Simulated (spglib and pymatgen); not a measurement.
PbF₃: one structure

```
CELL_PARAMETERS angstrom
      5.34223     0.00000     0.00000
      0.00000     5.34223     0.00000
      0.00000     0.00000     8.87796
ATOMIC_POSITIONS crystal
  Pb 0.50000 0.50000 0.25000
  Pb 0.50000 0.50000 0.75000
  Pb 0.00000 0.00000 0.50000
  Pb 0.00000 0.00000 0.00000
  F  0.20312 0.79688 0.34249
  F  0.79688 0.20312 0.65751
  F  0.20312 0.20312 0.84249
  F  0.79688 0.79688 0.15751
  F  0.79688 0.20312 0.34249
  F  0.20312 0.79688 0.65751
  F  0.79688 0.79688 0.84249
  F  0.20312 0.20312 0.15751
  F  0.28053 0.71947 0.00000
  F  0.71947 0.28053 0.00000
  F  0.28053 0.28053 0.50000
  F  0.71947 0.71947 0.50000
```

**Question.** Compute the reciprocal basis b1, b2, b3 (a_i·b_j = 2π δ_ij).

**Answer.** rows in 1/Å:
```
1.1761  0.0000  0.0000
0.0000  1.1761  0.0000
0.0000  0.0000  0.7077
```

Zone volume 0.9790 Å⁻³.

**Question.** How many irreducible k-points remain of a Γ-centred 8×8×6 mesh, with time reversal?

**Answer.** 60 of 384.

Structure: Materials Project mp-20652, relaxed with DFT. By spglib and pymatgen, symprec 0.01 Å.
